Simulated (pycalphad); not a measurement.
Solubility of Ta in FCC_A1 Al

CALPHAD calculation (pycalphad, COST 507 light-alloy database (1999)), 1 atm. These are 1990s assessments: newer ones move some temperatures and phases. Diffusion is slow at the low end, where real alloys seldom reach equilibrium.

Each column gives the Ta content (at.%) of the matrix in two-phase equilibrium with that one phase alone, all others suspended, so the columns of phases that are not stable there are metastable solubilities; "dissolved" means that the alloy named is a single phase.

```csv
T (K),against AL3M_D022,stable phases of Al-15Ta (at.%)
500,0.00049,AL3M_D022 + FCC_A1
540,0.0011,AL3M_D022 + FCC_A1
590,0.0027,AL3M_D022 + FCC_A1
630,0.0049,AL3M_D022 + FCC_A1
670,0.0084,AL3M_D022 + FCC_A1
720,0.015,AL3M_D022 + FCC_A1
760,0.022,AL3M_D022 + FCC_A1
810,0.035,AL3M_D022 + FCC_A1
850,0.049,AL3M_D022 + FCC_A1
```

Fit ln x(Ta) against 1/T for the solubility against AL3M_D022 (mole fractions, points under 5 at.%).

The slope gives Q ≈ 46 kJ per mole of dissolved Ta, with a prefactor of about 0.34; the line misses the points by up to 0.22 %.

Database names, with the compositions (at.%) that they take in these runs: AL3M_D022: Al 75 Ta 25. FCC_A1 is fcc.
